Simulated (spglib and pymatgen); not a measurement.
Space group C2/m (No. 12); a = 11.077 Å, b = 3.749 Å, c = 9.743 Å, α = γ = 90.00°, β = 112.58°

```
atom  site  symmetry       x       y       z
----  ----  --------  ------  ------  ------
Ca      4i         m  0.1000  0.0000  0.3983
Ca      4i         m  0.2443  0.5000  0.1632
Ni      4i         m  0.4588  0.0000  0.1632
Ni      2a       2/m  0.0000  0.0000  0.0000
C       4i         m  0.3982  0.0000  0.3099
C       2b       2/m  0.0000  0.5000  0.0000
C       4i         m  0.3275  0.0000  0.3890
```

Generate every atomic position in the conventional cell.

24 atoms, in fractional coordinates:

```
atom       x       y       z
----  ------  ------  ------
Ca    0.1000  0.0000  0.3983
Ca    0.4000  0.5000  0.6017
Ca    0.6000  0.5000  0.3983
Ca    0.9000  0.0000  0.6017
Ca    0.2443  0.5000  0.1632
Ca    0.2557  0.0000  0.8368
Ca    0.7443  0.0000  0.1632
Ca    0.7557  0.5000  0.8368
Ni    0.0412  0.5000  0.8368
Ni    0.4588  0.0000  0.1632
Ni    0.5412  0.0000  0.8368
Ni    0.9588  0.5000  0.1632
Ni    0.0000  0.0000  0.0000
Ni    0.5000  0.5000  0.0000
C     0.1018  0.5000  0.6901
C     0.3982  0.0000  0.3099
C     0.6018  0.0000  0.6901
C     0.8982  0.5000  0.3099
C     0.0000  0.5000  0.0000
C     0.5000  0.0000  0.0000
C     0.1725  0.5000  0.6110
C     0.3275  0.0000  0.3890
C     0.6725  0.0000  0.6110
C     0.8275  0.5000  0.3890
```

The structure is the DFT-relaxed one (GGA, GGA+U or r2SCAN) of Materials Project entry mp-28742. Analysis: spglib and pymatgen, 0.01 Å.
